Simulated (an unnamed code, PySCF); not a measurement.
disilanyl anion (H5Si2), SMILES [SiH2-][SiH3], charge -1.

The structure is a stationary point at PBE0-D3(BJ)/def2-SVPD.

Estimates of the vertical detachment energy (IE) of the anion in eV. Rows of orbital energies are one-electron estimates, which approximate functionals can put far too low.

```json
[
 {"level": "−ε(HOMO), −ε(LUMO), PBE0/def2-TZVPD (PySCF)", "IE": "0.61"},
 {"level": "−ε(HOMO), −ε(LUMO), PBE/def2-TZVPD (PySCF)", "IE": "-0.25"},
 {"level": "ADC(2)/aug-cc-pVDZ (PySCF)", "IE": "?"},
 {"level": "ΔSCF, PBE0/def2-TZVPD (unnamed code), final states of multiplicity 2", "IE": "2.41"},
 {"level": "ΔSCF, PBE/def2-TZVPD (unnamed code), final states of multiplicity 2", "IE": "2.43"}
]
```

Problem. Fill in the missing entries. (An estimate is asked for; the answer gives what the named calculation found.)

Solution. 
- ADC(2)/aug-cc-pVDZ (PySCF), IE: 2.17

Problem. What vertical singlet–triplet gap does ΔSCF give with PBE0/def2-TZVPD (unnamed code) and with PBE/def2-TZVPD (unnamed code)? (The exact figures need the calculation; the answer reports its results.)

Solution. 3.20 and 3.10 eV (triplet above singlet where positive).

Problem. Beyond the first one, list the lowest photoelectron lines from ADC(2)/aug-cc-pVDZ in PySCF 2.14.0 with their pole strengths (two spins summed). (The exact figures need the calculation; the answer reports its results.)

Solution. 4.30 eV (1.78), 5.58 eV (1.78), 7.08 eV (1.79), 7.20 eV (1.80).
